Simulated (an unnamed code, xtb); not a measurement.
System: NO2 (charge +1, singlet). It need not be the lowest isomer of its formula. 
Coordinates optimised at B3LYP-D3(BJ)/def2-TZVP (unnamed code):
```
N
O 1 1.1154
O 1 1.1154 2 180.00
```
Charge +1, spin multiplicity 1.

Harmonic wavenumbers from GFN2-xTB (xtb, at its own minimum), cm⁻¹: 655, 655, 1509, 2701.

Give the harmonic wavenumbers at B3LYP-D3(BJ)/def2-TZVP (unnamed code, finite differences of forces, unscaled).

656, 656, 1452, 2445 cm⁻¹. Zero-point energy 7.4 kcal/mol.

From these and the geometry, give the ideal-gas thermochemistry at 298.15 K and 1 atm (rigid rotor, harmonic oscillator).

Point group D∞h, rotational symmetry number 2. Rotational constants 12.7, 12.7 GHz. S(trans) 37.40, S(rot) 12.92, S(vib) 0.74, S(elec, spin only) 0.00, S 51.1 cal/(mol K). H(298) - H(0) 2.24 kcal/mol; G - E(el) -5.5 kcal/mol.
